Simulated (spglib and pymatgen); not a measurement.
Space group P-62m (No. 189); a = b = 7.0694 Å, c = 4.1694 Å, α = β = 90.00°, γ = 120.00°

| atom | site | symmetry | x | y | z |
|---|---|---|---|---|---|
| Er | 3f | m2m | 0.0000 | 0.5837 | 0.0000 |
| Ag | 3g | m2m | 0.7488 | 0.7488 | 0.5000 |
| Ge | 1a | -62m | 0.0000 | 0.0000 | 0.0000 |
| Ge | 2d | -6.. | 0.3333 | 0.6667 | 0.5000 |

Problem. Which reflections appear in the electron diffraction pattern down [112]?

Solution. one of each Friedel pair, out to 0.76 1/Å (kinematic intensities, thin crystal, no double diffraction; above 0.5 % of the strongest):

```json
[
 {"hkl": "2 -2 0", "g (1/Å)": "0.327", "d (Å)": "3.061", "I (%)": "12"},
 {"hkl": "1 1 -1", "g (1/Å)": "0.371", "d (Å)": "2.696", "I (%)": "95"},
 {"hkl": "2 0 -1", "g (1/Å)": "0.405", "d (Å)": "2.468", "I (%)": "100"},
 {"hkl": "0 2 -1", "g (1/Å)": "0.405", "d (Å)": "2.468", "I (%)": "100"},
 {"hkl": "3 -3 0", "g (1/Å)": "0.490", "d (Å)": "2.041", "I (%)": "61"},
 {"hkl": "3 -1 -1", "g (1/Å)": "0.494", "d (Å)": "2.023", "I (%)": "12"},
 {"hkl": "1 -3 1", "g (1/Å)": "0.494", "d (Å)": "2.023", "I (%)": "12"},
 {"hkl": "4 -2 -1", "g (1/Å)": "0.615", "d (Å)": "1.627", "I (%)": "4.6"},
 {"hkl": "2 -4 1", "g (1/Å)": "0.615", "d (Å)": "1.627", "I (%)": "4.6"},
 {"hkl": "4 -4 0", "g (1/Å)": "0.653", "d (Å)": "1.531", "I (%)": "17"},
 {"hkl": "2 2 -2", "g (1/Å)": "0.742", "d (Å)": "1.348", "I (%)": "5.4"},
 {"hkl": "5 -3 -1", "g (1/Å)": "0.751", "d (Å)": "1.331", "I (%)": "33"},
 {"hkl": "3 -5 1", "g (1/Å)": "0.751", "d (Å)": "1.331", "I (%)": "33"},
 {"hkl": "3 1 -2", "g (1/Å)": "0.760", "d (Å)": "1.317", "I (%)": "13"},
 {"hkl": "1 3 -2", "g (1/Å)": "0.760", "d (Å)": "1.317", "I (%)": "13"}
]
```

Coordinates from mp-570026 of the Materials Project (computed, not measured). Worked out with spglib and pymatgen to 0.01 Å.
